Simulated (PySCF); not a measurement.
A series of substituents X on one scaffold: vinyl-X. Gas-phase values, no solvent. One relaxed conformer stands for each flexible species; it need not be the lowest. Strings in code marks are SMILES.

The numbers are results of PBE-D3(BJ)/def2-TZVP // B3LYP-D3(BJ)/def2-TZVP (PySCF), not measurements. All candidates: neutral, multiplicity 1. Excitations are Tamm–Dancoff values on a coarser integration grid. The basis has no diffuse functions, so Rydberg states are missing or too high.

The S1 excitation (TDA) is 3.20 eV and the brightest of the four lowest singlets (TDA) is 6.50 eV. The HOMO is -5.94 eV.

Q: Identify which member has these values.
(A) `C=CC(C)=O` (C–C–C–O torsion 0°)
(B) `C=CN`
(C) `C=CC=O` (C–C–C–O torsion 180°)
(D) `C=CBr`

A: C, `C=CC=O` (C–C–C–O torsion 180°). The others give `C=CC(C)=O` (C–C–C–O torsion 0°): 3.20 eV, 6.12 eV, -5.71 eV; `C=CBr`: 5.66 eV, 6.07 eV, -6.32 eV; `C=CN`: 5.28 eV, 6.93 eV, -4.85 eV
